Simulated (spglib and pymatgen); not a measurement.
# Hf2Bi: one structure

```cif
data_Bi4Hf8
_chemical_formula_sum 'Hf8 Bi4'
_space_group_name_H-M_alt 'C2/m'
_space_group_IT_number 12
_space_group_name_Hall '-C 2y'
_cell_length_a 10.89523
_cell_length_b 3.85129
_cell_length_c 7.34594
_cell_angle_alpha 90.000
_cell_angle_beta 114.176
_cell_angle_gamma 90.000
loop_
_atom_site_label
_atom_site_type_symbol
_atom_site_symmetry_multiplicity
_atom_site_Wyckoff_symbol
_atom_site_fract_x
_atom_site_fract_y
_atom_site_fract_z
_atom_site_occupancy
Hf1 Hf 4 i 0.15033 0.00000 0.05197 1
Hf2 Hf 4 i 0.01798 0.50000 0.27293 1
Bi1 Bi 4 i 0.17056 0.00000 0.63393 1
```

### Question
List the strongest reflections for neutron radiation (λ = 1.5401 Å).

### Answer
Simulated powder pattern, neutron, λ = 1.5401 Å (kinematic, ideal powder, no thermal factors, coherent scattering alone; the 30 strongest lines at most, above 1 %, up to 2θ = 90°):

| 2θ (°) | d (Å) | I/Imax (%) | hkl |
|---|---|---|---|
| 29.88 | 2.987 | 13 | (111) |
| 33.74 | 2.654 | 100 | (-1 1 2) |
| 35.02 | 2.560 | 50 | (-4 0 2) |
| 35.71 | 2.512 | 100 | (310) |
| 38.00 | 2.365 | 32 | (202) |
| 40.33 | 2.234 | 16 | (003) |
| 43.68 | 2.070 | 9.6 | (401) |
| 45.12 | 2.007 | 11 | (-3 1 3) |
| 47.14 | 1.926 | 33 | (020) |
| 49.75 | 1.831 | 14 | (-2 0 4) |
| 55.40 | 1.657 | 19 | (600) |
| 60.06 | 1.539 | 40 | (-4 2 2) |
| 60.72 | 1.524 | 26 | (-5 1 4) |
| 62.08 | 1.493 | 28 | (222) |
| 63.70 | 1.459 | 25 | (313) |
| 63.74 | 1.459 | 15 | (023) |
| 64.51 | 1.443 | 33 | (-7 1 2) |
| 64.71 | 1.439 | 12 | (114) |
| 66.21 | 1.410 | 9.9 | (421) |
| 68.38 | 1.370 | 16 | (512) |
| 70.95 | 1.327 | 17 | (-2 2 4) |
| 71.29 | 1.321 | 22 | (-1 1 5) |
| 73.98 | 1.280 | 10 | (-8 0 4) |
| 75.64 | 1.256 | 24 | (620) |
| 78.27 | 1.220 | 14 | (711) |
| 78.93 | 1.211 | 26 | (-1 3 2) |
| 80.08 | 1.197 | 28 | (330) |
| 81.60 | 1.178 | 12 | (205) |
| 83.13 | 1.161 | 11 | (-4 2 5) |
| 86.12 | 1.128 | 12 | (603) |

The structure is the DFT-relaxed one (GGA, GGA+U or r2SCAN) of Materials Project entry mp-1072744. (spglib and pymatgen; tolerance 0.01 Å.)
